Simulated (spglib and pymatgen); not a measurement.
Space group R-3, hexagonal axes (No. 148); a = b = 9.3138 Å, c = 11.4098 Å, α = β = 90.00°, γ = 120.00°

```tsv
atom	site	symmetry	x	y	z
In	3a	-3.	0.0000	0.0000	0.0000
Mo	18f	1	0.0152	0.1754	0.3995
S	6c	3.	0.0000	0.0000	0.2400
S	18f	1	0.0119	0.3796	0.2519
```

State what symmetry allows for the dielectric, piezoelectric and elastic tensors.


| Item | Value |
|---|---|
| Point group | -3 |
| Centre of inversion | yes |
| Chiral (Sohncke) group | no |
| Spontaneous polarisation | forbidden |
| Dielectric tensor | 2 independent; non-zero ε11, ε22, ε33 |
| Piezoelectric tensor | all zero |
| Elastic tensor | 7 independent; non-zero C11, C12, C13, C14, C15, C22, C23, C24, C25, C33, C44, C46, C55, C56, C66 |

(Cartesian frame: a along x, b in the xy plane; Voigt indices.)

The structure is the DFT-relaxed one (GGA, GGA+U or r2SCAN) of Materials Project entry mp-1104377. Worked out with spglib and pymatgen to 0.01 Å.
